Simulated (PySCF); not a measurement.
Gas-phase reaction: ZnF2 + C5H8 (cyclic) + 5 H ⇌ ZnCH3 + 2 C2H5F

Computed with PySCF and rigid-rotor harmonic-oscillator thermochemistry at 1 bar. † marks an energy on the PBE0/def2-TZVP geometry and frequencies; other levels use their own. CCSD(T) freezes the core. 6-31G* has spherical d functions here. Open shells (unrestricted): H (multiplicity 2), ZnCH3 (multiplicity 2); the rest are closed-shell singlets. B3LYP is the form with VWN-RPA correlation. Zn: all electrons, no relativistic terms. ZnCH3: computed as isolated molecules; such fragments, hydroxides, amides, oligomers or adducts are transient or little studied in the gas. CCSD(T) isn't extrapolated to the basis-set limit.

| level | ΔH°(298 K), kJ |
|---|---|
| B3LYP/6-31G* | (withheld) |
| CCSD(T)/def2-SVP† | -913 |
| HF/6-31G* | -724 |
| PBE/def2-SVP | (withheld) |
| PBE0/def2-SVP† | (withheld) |
| r2SCAN/def2-TZVP† | -963 |
| ωB97M-V/def2-TZVP† | -965 |

Some entries are withheld; supply them.


- B3LYP/6-31G*, ΔH°(298 K), kJ: -965
- PBE/def2-SVP, ΔH°(298 K), kJ: -948
- PBE0/def2-SVP†, ΔH°(298 K), kJ: -955
